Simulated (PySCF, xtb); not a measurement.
Zr(OH)4 (H4O4Zr), SMILES [OH][Zr]([OH])([OH])[OH], multiplicity 1. The values are those of a single conformer.

Harmonic wavenumbers (cm⁻¹) from GFN2-xTB run with xtb 6.7.1 at its own minimum, in rising order: 74, 94, 95, 96, 137, 187, 189, 197, 269, 431, 448, 451, 461, 521, 541, 556, 556, 3519, 3520, 3522, 3525.

**Question.** What does PySCF with PBE-D3(BJ)/def2-SVP give at its own minimum? (The exact figures need the calculation; the answer reports its results.)

**Answer.** 108, 108, 108, 163, 163, 163, 168, 168, 218, 218, 254, 254, 254, 696, 699, 699, 699, 3892, 3892, 3892, 3897. Paired by order, the mean absolute difference is 152 cm⁻¹ and the zero-point energies are 27.7 and 29.6 kcal/mol.
